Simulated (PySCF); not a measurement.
Gas-phase reaction: 2 CF3 + 3 Cl2 = 6 F + 2 CCl3

Energies from PySCF, thermal terms from the rigid-rotor harmonic-oscillator model, ideal gas at 1 bar. The comparison is the NASA 1993 polynomial table, which mixes measured and estimated data. † marks an energy on the PBE0/def2-TZVP geometry and frequencies. CCSD(T) freezes the core. Open shells (unrestricted): CF3 (multiplicity 2), F (multiplicity 2, electronic degeneracy 6), CCl3 (multiplicity 2); the rest are closed-shell singlets. Spin-orbit splitting is ignored; it lowers the true energy and changes the entropy of F. CCSD(T) isn't extrapolated to the basis-set limit; its ΔH°(298 K) is 1414.2 kJ in def2-SVP and 1496.5 kJ in def2-TZVPP. The harmonic model lacks anharmonicity and excited electronic states, which grow with temperature; levels with a mode under 35 cm⁻¹ are left out. The table's entry may be an old estimate for CF3, CCl3 (not checked at source).

ΔH° and ΔS° at 298 K: table 1576 kJ, 347 J/K; CCSD(T)/def2-SVP† 1414 kJ, 369 J/K; CCSD(T)/def2-TZVPP† 1497 kJ, 369 J/K; HF/def2-TZVP† 855 kJ, 369 J/K.

Q: With the heat capacities included, give log10 K at 500, 600, 1200, 2000, 2500 K for each.

A: 
| T (K) | table | CCSD(T)/def2-SVP† | CCSD(T)/def2-TZVPP† | HF/def2-TZVP† |
|---|---|---|---|---|
| 500 | -146.2 | -128.2 | -136.8 | -69.7 |
| 600 | -118.5 | -103.4 | -110.5 | -54.6 |
| 1200 | -49.0 | -41.0 | -44.6 | -16.6 |
| 2000 | -20.9 | -15.8 | -17.9 | -1.2 |
| 2500 | -12.4 | -8.2 | -9.9 | 3.5 |
Ten kJ in ΔG° is worth 1.04 decades in K at 500 K and 0.21 at 2500 K. Holding ΔH° and ΔS° at their 298 K values would give -14.8 (table), -10.3 (CCSD(T)/def2-SVP†), -12.0 (CCSD(T)/def2-TZVPP†) at 2500 K.
